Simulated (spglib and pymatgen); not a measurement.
# CaCd$_{3}$O$_{4}$ in P4/mmm

Space group P4/mmm (No. 123); a = 3.360 Å, b = 3.360 Å, c = 9.435 Å, α = 90.00°, β = 90.00°, γ = 90.00°

```json
[
 {"atom": "Ca", "site": "1a", "symmetry": "4/mmm", "x": "0.0000", "y": "0.0000", "z": "0.0000"},
 {"atom": "Cd", "site": "2h", "symmetry": "4mm", "x": "0.5000", "y": "0.5000", "z": "0.2525"},
 {"atom": "Cd", "site": "1b", "symmetry": "4/mmm", "x": "0.0000", "y": "0.0000", "z": "0.5000"},
 {"atom": "O", "site": "2g", "symmetry": "4mm", "x": "0.0000", "y": "0.0000", "z": "0.2517"},
 {"atom": "O", "site": "1c", "symmetry": "4/mmm", "x": "0.5000", "y": "0.5000", "z": "0.0000"},
 {"atom": "O", "site": "1d", "symmetry": "4/mmm", "x": "0.5000", "y": "0.5000", "z": "0.5000"}
]
```

Expand the sites to the full conventional cell.

8 atoms, in fractional coordinates:

```tsv
atom	x	y	z
Ca	0.0000	0.0000	0.0000
Cd	0.5000	0.5000	0.2525
Cd	0.5000	0.5000	0.7475
Cd	0.0000	0.0000	0.5000
O	0.0000	0.0000	0.2517
O	0.0000	0.0000	0.7483
O	0.5000	0.5000	0.0000
O	0.5000	0.5000	0.5000
```

Coordinates from mp-1227236 of the Materials Project (computed, not measured). Analysis: spglib and pymatgen, 0.01 Å.
